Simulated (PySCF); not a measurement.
CF3O3S, SMILES [O]S(=O)(=O)C(F)(F)F (connectivity only; charge and spin as stated), charge -1, multiplicity 1. Atoms are numbered in the order given.

```xyz
8

O      1.2483     0.7207    -1.2406
S      0.0000     0.0000    -0.9236
O     -1.2483     0.7207    -1.2406
O      0.0000    -1.4414    -1.2406
C      0.0000     0.0000     0.9484
F      0.0000     1.2450     1.4394
F      1.0782    -0.6225     1.4394
F     -1.0782    -0.6225     1.4394
```
Charge -1, spin multiplicity 1.

Coordinates come from a PBE0-D3(BJ)/def2-SVPD optimisation. The multiplicity is an assumed one; no other spin state was optimised. The isomer is the one that the SMILES or the coordinates give; other isomers of the formula were not compared.

Calculation: SMD-ωB97X/def2-SVPD (PySCF).

Solvation free energies are E(SMD) − E(gas) at the gas-phase geometry, for 1 M in both phases.

Computed solvation free energies in water, acetonitrile, N,N-dimethylformamide:
| solvent | ΔG(solv) (kcal/mol) | its non-electrostatic (CDS) part |
|---|---|---|
| water | -55.4 | 2.6 |
| acetonitrile | -49.3 | 0.2 |
| N,N-dimethylformamide | -49.9 | -1.9 |
